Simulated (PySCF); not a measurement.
Gas-phase reaction: Se(CH3)2 + C4H10 (isobutane) = H2Se + 2 C3H7 (i-propyl)

Energies from PySCF (xtb for GFN2), thermal terms from the rigid-rotor harmonic-oscillator model, ideal gas at 1 bar. † marks an energy on the PBE0/def2-TZVP geometry and frequencies; other levels use their own. CCSD(T) freezes the core. 6-31G* has spherical d functions here. Open shells (unrestricted): C3H7 (i-propyl) (multiplicity 2); the rest are closed-shell singlets. GFN2 has no spin-polarisation term. B3LYP is the form with VWN-RPA correlation. Se: all electrons, no relativistic terms. CCSD(T) isn't extrapolated to the basis-set limit. The harmonic model lacks anharmonicity and excited electronic states, which grow with temperature; levels with a mode under 35 cm⁻¹ are left out. Internal rotation in Se(CH3)2, C4H10 (isobutane), C3H7 (i-propyl) is treated as a harmonic vibration of one conformer, which makes the entropy rough.

```csv
level,"ΔE electronic, kJ","ΔH°(298 K), kJ","ΔS°(298 K), J/K","ΔG°(1600 K), kJ"
B3LYP/6-31G*,344,309,211,-32
B3LYP/def2-TZVP†,325,290,214,-56
CCSD(T)/def2-SVP†,340,306,214,-40
GFN2-xTB,449,412,224,51
HF/6-31G*,244,208,209,-131
PBE/def2-SVP,338,304,213,-40
PBE0/def2-TZVP,340,306,214,-40
r2SCAN/def2-TZVP†,323,289,214,-57
LDA/def2-TZVP†,399,365,214,19
ωB97M-V/def2-TZVP†,367,333,214,-13
ωB97X-V/def2-TZVP†,366,332,214,-15
```
ΔH° is lowest at HF/6-31G* and highest at GFN2-xTB. No reference value is set beside these.
